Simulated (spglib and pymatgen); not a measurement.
Total pair distribution g(r) of the ideal crystal, all pairs weighted alike, broadened by a Gaussian of σ = 0.08 Å:

```
r (Å) | g(r)
      1.9 |  0.00
      2.0 |  0.07
      2.1 | ##### 0.95
      2.2 | ############### 2.96
      2.3 | ############ 2.38
      2.4 | ## 0.49
      2.5 |  0.02
      2.6 |  0.00
      2.7 |  0.00
      2.8 |  0.00
      2.9 |  0.05
      3.0 | ##### 1.02
      3.1 | ######################### 4.85
      3.2 | ############################## 5.86
      3.3 | ######### 1.80
      3.4 | # 0.14
      3.5 |  0.00
      3.6 |  0.00
      3.7 | # 0.13
      3.8 | ##### 0.95
      3.9 | ####### 1.46
      4.0 | ## 0.47
      4.1 |  0.03
      4.2 |  0.01
      4.3 | # 0.22
      4.4 | ####### 1.32
      4.5 | ########## 1.96
      4.6 | #### 0.71
      4.7 |  0.07
      4.8 | # 0.10
      4.9 | ###### 1.13
      5.0 | ############## 2.69
      5.1 | ####### 1.40
      5.2 | # 0.17
      5.3 | ## 0.34
      5.4 | ############# 2.58
      5.5 | ###################### 4.38
      5.6 | ######### 1.67
      5.7 | # 0.14
      5.8 |  0.00
      5.9 |  0.00
      6.0 |  0.00
```

Q: To which candidate does the pair distribution belong?
A. Cs2LiPrF6, Fm-3m (No. 225), a = b = c = 9.1118 Å, α = β = γ = 90.00°
B. Cs2LiCeF6, Fm-3m (No. 225), a = b = c = 9.1059 Å, α = β = γ = 90.00°
C. Cs2YInF6, Fm-3m (No. 225), a = b = c = 9.7532 Å, α = β = γ = 90.00°
D. Cs2LiYF6, Fm-3m (No. 225), a = b = c = 8.9617 Å, α = β = γ = 90.00°

A: D, Cs2LiYF6, Fm-3m (No. 225), a = b = c = 8.9617 Å, α = β = γ = 90.00°

Other candidates: Cs2LiPrF6, DFT-relaxed, Materials Project mp-1110972; Cs2YInF6, DFT-relaxed, Materials Project mp-1113062; Cs2LiCeF6, DFT-relaxed, Materials Project mp-1110975.

Structure: Materials Project mp-1110969, relaxed with DFT. Analysis: spglib and pymatgen, 0.01 Å.
